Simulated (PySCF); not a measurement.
Gas-phase reaction: 2 AlF₃ + 3 Cl₂ ⇌ 2 AlCl₃ + 3 F₂

Computed with PySCF and rigid-rotor harmonic-oscillator thermochemistry at 1 bar. The comparison is the NASA 1993 polynomial table, which mixes measured and estimated data. † marks an energy on the PBE0/def2-TZVP geometry and frequencies. CCSD(T) freezes the core. All species are closed-shell singlets. CCSD(T) isn't extrapolated to the basis-set limit; its ΔH°(298 K) is 1077.0 kJ in def2-SVP and 1200.9 kJ in def2-TZVPP. The harmonic model lacks anharmonicity and excited electronic states, which grow with temperature; levels with a mode under 35 cm⁻¹ are left out. The table's entry may be an old estimate for AlF₃, AlCl₃ (not checked at source).

ΔH° and ΔS° at 298 K: table 1249 kJ, 15 J/K; CCSD(T)/def2-SVP† 1077 kJ, 10 J/K; HF/def2-TZVP† 1293 kJ, 10 J/K; M06-2X/def2-TZVP† 1253 kJ, 10 J/K.

### Question
With the heat capacities included, give log10 K at 1200, 1400, 1800, 2000, 2500 K for each.

### Answer
```csv
T (K),table,CCSD(T)/def2-SVP†,HF/def2-TZVP†,M06-2X/def2-TZVP†
1200,-53.4,-46.2,-55.6,-53.9
1400,-45.6,-39.5,-47.6,-46.1
1800,-35.2,-30.6,-36.9,-35.7
2000,-31.5,-27.5,-33.1,-32.0
2500,-25.0,-21.8,-26.3,-25.5
```
Ten kJ in ΔG° is worth 0.44 decades in K at 1200 K and 0.21 at 2500 K. Holding ΔH° and ΔS° at their 298 K values would give -25.3 (table), -22.0 (CCSD(T)/def2-SVP†), -26.5 (HF/def2-TZVP†) at 2500 K.
